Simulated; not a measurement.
**GePt structure problem**

The cell below is in an arbitrary setting: basis, origin, orientation and order of atoms are not standard.

```
GePt
1.0
    0.00000     2.60606     2.60606
   -5.21211    -2.60606    -2.60606
   -2.60606     0.00000     2.60606
Ge Pt
1 1
Direct
  0.85966   0.48728   0.75286
  0.35966   0.98728   0.75286
```

Reduce this cell to its standard setting and name the space group.

Cubic, point group m-3m, Pearson symbol cF8, rock salt structure; the primitive cell holds 2 atoms. Sites, in one of the equivalent choices of origin:

Space group Fm-3m (No. 225); a = 5.2121 Å, b = 5.2121 Å, c = 5.2121 Å, α = 90.00°, β = 90.00°, γ = 90.00°

```
atom  site  symmetry       x       y       z
----  ----  --------  ------  ------  ------
Ge      4a      m-3m  0.0000  0.0000  0.0000
Pt      4b      m-3m  0.5000  0.5000  0.5000
```

Cell and atoms are relaxed ones (PBE, not spin-polarised, no dispersion term). This is a model phase: the elements were set into a structure type, and it need not exist. Worked out with spglib and pymatgen to 0.01 Å.
